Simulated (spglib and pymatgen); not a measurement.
Space group Pnma (No. 62); a = 5.5433 Å, b = 7.8766 Å, c = 5.5752 Å, α = β = γ = 90.00°

```json
[
 {"atom": "Sr", "site": "4c", "symmetry": ".m.", "x": "0.0224", "y": "0.2500", "z": "0.9966"},
 {"atom": "Ru", "site": "4b", "symmetry": "-1", "x": "0.0000", "y": "0.0000", "z": "0.5000"},
 {"atom": "O", "site": "8d", "symmetry": "1", "x": "0.2209", "y": "0.5287", "z": "0.2210"},
 {"atom": "O", "site": "4c", "symmetry": ".m.", "x": "0.4963", "y": "0.2500", "z": "0.0552"}
]
```

The cell is strained by +2 % along [110]; perpendicular directions and fractional coordinates are kept.

### Question
Which space group has the crystal after this change?

### Answer
Monoclinic, point group 2/m (order 4, from 8), Pearson symbol mP20. Geometry alone; nothing is said of energy. Sites in one of the equivalent settings:

Space group P2₁/c (No. 14); a = 7.9823 Å, b = 5.5752 Å, c = 5.5802 Å, α = γ = 90.00°, β = 91.07°

```csv
atom,site,symmetry,x,y,z
Sr,4e,1,0.2500,0.4966,0.4776
Ru,2c,-1,0.0000,0.0000,0.5000
Ru,2d,-1,0.5000,0.0000,0.5000
O,4e,1,0.0287,0.2210,0.2209
O,4e,1,0.4713,0.2210,0.2209
O,4e,1,0.2500,0.5552,0.0037
```

Coordinates from mp-22390 of the Materials Project (computed, not measured). (spglib and pymatgen; tolerance 0.01 Å.)
